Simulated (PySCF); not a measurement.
Gas-phase reaction: Sb₂ + 3 Cl₂ → 2 SbCl₃

Energies from PySCF (xtb for GFN2), thermal terms from the rigid-rotor harmonic-oscillator model, ideal gas at 1 bar. † marks an energy on the PBE0/def2-TZVP geometry and frequencies; other levels use their own. MP2 freezes the core. All species are closed-shell singlets. Sb: scalar-relativistic def2 core potential, no spin-orbit coupling. MP2 isn't extrapolated to the basis-set limit.

```csv
level,"ΔH°(298 K), kJ"
BLYP/def2-TZVP†,-842
GFN2-xTB,?
M06-2X/def2-TZVP†,-962
MP2/def2-SVP†,-847
MP2/def2-TZVPP†,?
PBE/def2-TZVP†,-874
LDA/def2-TZVP†,?
ωB97X-V/def2-TZVP†,?
```

Task: Complete the blanks.

Result: 
- GFN2-xTB, ΔH°(298 K), kJ: -904
- MP2/def2-TZVPP†, ΔH°(298 K), kJ: -881
- LDA/def2-TZVP†, ΔH°(298 K), kJ: -917
- ωB97X-V/def2-TZVP†, ΔH°(298 K), kJ: -948
